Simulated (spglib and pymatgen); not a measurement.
**CeFe₄(CuO₄)₃: a form to analyse**

```yaml
crystal:
  lattice:
    - [-3.74699, 3.74699, 3.74699]
    - [3.74699, -3.74699, 3.74699]
    - [3.74699, 3.74699, -3.74699]
  atoms:
    - { symbol: Ce, position: [0.00000, 0.00000, 0.00000] }
    - { symbol: Fe, position: [0.00000, 0.00000, 0.50000] }
    - { symbol: Fe, position: [0.50000, 0.50000, 0.50000] }
    - { symbol: Fe, position: [0.00000, 0.50000, 0.00000] }
    - { symbol: Fe, position: [0.50000, 0.00000, 0.00000] }
    - { symbol: Cu, position: [0.50000, 0.00000, 0.50000] }
    - { symbol: Cu, position: [0.50000, 0.50000, 0.00000] }
    - { symbol: Cu, position: [0.00000, 0.50000, 0.50000] }
    - { symbol: O, position: [0.69522, 0.83507, 0.53029] }
    - { symbol: O, position: [0.30478, 0.16493, 0.46971] }
    - { symbol: O, position: [0.30478, 0.83507, 0.13985] }
    - { symbol: O, position: [0.69522, 0.16493, 0.86015] }
    - { symbol: O, position: [0.53029, 0.69522, 0.83507] }
    - { symbol: O, position: [0.46971, 0.30478, 0.16493] }
    - { symbol: O, position: [0.13985, 0.30478, 0.83507] }
    - { symbol: O, position: [0.86015, 0.69522, 0.16493] }
    - { symbol: O, position: [0.83507, 0.53029, 0.69522] }
    - { symbol: O, position: [0.16493, 0.46971, 0.30478] }
    - { symbol: O, position: [0.83507, 0.13985, 0.30478] }
    - { symbol: O, position: [0.16493, 0.86015, 0.69522] }
```

Convert this structure to an XYZ file.


```xyz
20
Lattice="-3.7470 3.7470 3.7470 3.7470 -3.7470 3.7470 3.7470 3.7470 -3.7470" Properties=species:S:1:pos:R:3 pbc="T T T"
Ce     0.0000     0.0000     0.0000
Fe     1.8735     1.8735    -1.8735
Fe     1.8735     1.8735     1.8735
Fe     1.8735    -1.8735     1.8735
Fe    -1.8735     1.8735     1.8735
Cu     0.0000     3.7470     0.0000
Cu     0.0000     0.0000     3.7470
Cu     3.7470     0.0000     0.0000
O      2.5110     1.4630     3.7470
O      1.2360     2.2840     0.0000
O      2.5110    -1.4630     3.7470
O      1.2360     5.2100     0.0000
O      3.7470     2.5110     1.4630
O      0.0000     1.2360     2.2840
O      3.7470     2.5110    -1.4630
O      0.0000     1.2360     5.2100
O      1.4630     3.7470     2.5110
O      2.2840     0.0000     1.2360
O     -1.4630     3.7470     2.5110
O      5.2100     0.0000     1.2360
```

Structure: Materials Project mp-1105352, relaxed with DFT. By spglib and pymatgen, symprec 0.01 Å.
